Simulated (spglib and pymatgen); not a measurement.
# GdClO structure problem

The cell below is in an arbitrary setting: basis, origin, orientation and order of atoms are not standard.

```
GdClO
1.0
    0.44750    -2.57599     7.33770
   -5.27691     1.13696    -1.39768
   -1.24600    -5.42732     0.28930
Cl Gd O
4 4 4
Direct
  0.93899   0.06299   0.43073
  0.68153   0.93426   0.05946
  0.68153   0.43426   0.55946
  0.93899   0.56299   0.93073
  0.13904   0.16302   0.83070
  0.48148   0.83424   0.65948
  0.13904   0.66302   0.33070
  0.48148   0.33424   0.15948
  0.31026   0.49863   0.49509
  0.31026   0.49863   0.99509
  0.31026   0.99863   0.49509
  0.31026   0.99863   0.99509
```

**Question.** Determine the space group and list the independent atoms.

**Answer.** Tetragonal, point group 4/mmm, Pearson symbol tP6; the primitive cell holds 6 atoms. Sites, in one of the equivalent choices of origin:

Space group P4/nmm, origin choice 1 (No. 129); a = 3.9428 Å, b = 3.9428 Å, c = 6.7180 Å, α = 90.00°, β = 90.00°, γ = 90.00°

```
atom  site  symmetry       x       y       z
----  ----  --------  ------  ------  ------
Gd      2c       4mm  0.5000  0.0000  0.1712
Cl      2c       4mm  0.0000  0.5000  0.3713
O       2a      -4m2  0.0000  0.0000  0.0000
```

The structure is the DFT-relaxed one (GGA, GGA+U or r2SCAN) of Materials Project entry mp-23050. Analysis: spglib and pymatgen, 0.01 Å.
